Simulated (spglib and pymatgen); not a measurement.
```cif
data_Ho3Se6Tl3
_chemical_formula_sum 'Ho3 Tl3 Se6'
_space_group_name_H-M_alt 'R-3m :H'
_space_group_IT_number 166
_space_group_name_Hall '-R 3 2"'
_cell_length_a 4.14704
_cell_length_b 4.14704
_cell_length_c 23.21408
_cell_angle_alpha 90.000
_cell_angle_beta 90.000
_cell_angle_gamma 120.000
loop_
_atom_site_label
_atom_site_type_symbol
_atom_site_symmetry_multiplicity
_atom_site_Wyckoff_symbol
_atom_site_fract_x
_atom_site_fract_y
_atom_site_fract_z
_atom_site_occupancy
Ho1 Ho 3 a 0.00000 0.00000 0.00000 1
Tl1 Tl 3 b 0.00000 0.00000 0.50000 1
Se1 Se 6 c 0.00000 0.00000 0.26575 1
```

### Question
Do the factor-group analysis of the Γ-point phonons.

### Answer
Point group -3m, 4 atoms in the primitive cell, 12 modes. Γ = A1g + Eg + 3A2u + 3Eu. Acoustic: A2u + Eu. IR active: 2A2u + 2Eu. Raman active: A1g + Eg. Silent: none. (Labels as in phonopy's character tables, standard setting.)

Coordinates from mp-569178 of the Materials Project (computed, not measured). Worked out with spglib and pymatgen to 0.01 Å.
